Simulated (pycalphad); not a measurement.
**Effect of Fe content in Al-Mn-Fe**

CALPHAD calculation (pycalphad, COST 507 light-alloy database (1999)), 1 atm. The data set is of 1999 and partly superseded. Phase fractions are per mole of atoms.

```json
[
 {"alloy": "Al-0.69Mn-0.39Fe (at.%)", "liquidus (°C)": "669", "first solid": "AL6MN", "solidus (°C)": "655", "phases at 452 °C": "FCC_A1 0.93, AL6MN 0.07"},
 {"alloy": "Al-0.69Mn-1.17Fe (at.%)", "liquidus (°C)": "709", "first solid": "AL13FE4", "solidus (°C)": "654", "phases at 452 °C": "FCC_A1 0.87, AL6MN 0.13, AL13FE4 under 0.01"},
 {"alloy": "Al-0.69Mn-1.56Fe (at.%)", "liquidus (°C)": "738", "first solid": "AL13FE4", "solidus (°C)": "654", "phases at 452 °C": "FCC_A1 0.86, AL6MN 0.12, AL13FE4 0.02"},
 {"alloy": "Al-0.69Mn-2.34Fe (at.%)", "liquidus (°C)": "785", "first solid": "AL13FE4", "solidus (°C)": "654", "phases at 452 °C": "FCC_A1 0.83, AL6MN 0.11, AL13FE4 0.06"},
 {"alloy": "Al-0.69Mn-4.68Fe (at.%)", "liquidus (°C)": "887", "first solid": "AL13FE4", "solidus (°C)": "654", "phases at 452 °C": "FCC_A1 0.75, AL13FE4 0.19, AL6MN 0.07"},
 {"alloy": "Al-0.69Mn-6.24Fe (at.%)", "liquidus (°C)": "937", "first solid": "AL13FE4", "solidus (°C)": "654", "phases at 452 °C": "FCC_A1 0.69, AL13FE4 0.27, AL6MN 0.04"}
]
```

Database names, with the compositions (at.%) that they take in these runs: AL6MN: Al 86 Fe 5-10 Mn 4-9; AL13FE4: Al 76 Fe 21-23 Mn 1-3. FCC_A1 is fcc.
